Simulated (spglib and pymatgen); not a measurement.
```cif
data_H4Na4O16Si4Zn4
_chemical_formula_sum 'Na4 Zn4 Si4 H4 O16'
_space_group_name_H-M_alt 'P212121'
_space_group_IT_number 19
_space_group_name_Hall 'P 2ac 2ab'
_cell_length_a 5.22455
_cell_length_b 7.76076
_cell_length_c 9.49643
_cell_angle_alpha 90.000
_cell_angle_beta 90.000
_cell_angle_gamma 90.000
loop_
_space_group_symop_operation_xyz
  'x, y, z'
  '-x+1/2, -y, z+1/2'
  'x+1/2, -y+1/2, -z'
  '-x, y+1/2, -z+1/2'
loop_
_atom_site_label
_atom_site_type_symbol
_atom_site_symmetry_multiplicity
_atom_site_Wyckoff_symbol
_atom_site_fract_x
_atom_site_fract_y
_atom_site_fract_z
_atom_site_occupancy
Na1 Na 4 a 0.02440 0.20520 0.33390 1
Zn1 Zn 4 a 0.52160 0.38950 0.01110 1
Si1 Si 4 a 0.51140 0.01540 0.16150 1
H1 H 4 a 0.02640 0.28010 0.62510 1
O1 O 4 a 0.82330 0.01940 0.14900 1
O2 O 4 a 0.42280 0.04040 0.32640 1
O3 O 4 a 0.36650 0.16770 0.06980 1
O4 O 4 a 0.10750 0.16680 0.59290 1
```

**Question.** Compute the powder pattern for neutron radiation (λ = 1.5401 Å).

**Answer.** Simulated powder pattern, neutron, λ = 1.5401 Å (kinematic, ideal powder, no thermal factors, coherent scattering alone; the 30 strongest lines at most, above 1 %, up to 2θ = 90°):

```
2θ (°)  I/Imax (%)          hkl
------  ----------  -----------
14.72           49        (011)
21.92           74        (012)
22.89           48        (020)
27.84           42        (112)
30.16           76        (121)
34.39          100        (122)
37.50           76        (211)
38.80           50        (130)
39.99           45        (131)
41.74           49        (104)
43.39           37        (132)
46.52           36        (213)
48.63           35        (133)
50.78           41        (042)
52.24           38        (034)
52.55           35        (115)
53.92           54        (142)
55.32           32        (134)
56.70           46        (125)
57.95           56        (233)
58.87           72        (321)
61.91           64        (313)
63.18           50        (151)
63.40           41        (026)
65.25           43  (331)+(225)
65.68           35        (323)
71.32           52        (235)
78.38           33        (325)
84.02           38        (261)
85.70           40        (432)
```

Structure: Materials Project mp-699219, relaxed with DFT. Worked out with spglib and pymatgen to 0.01 Å.
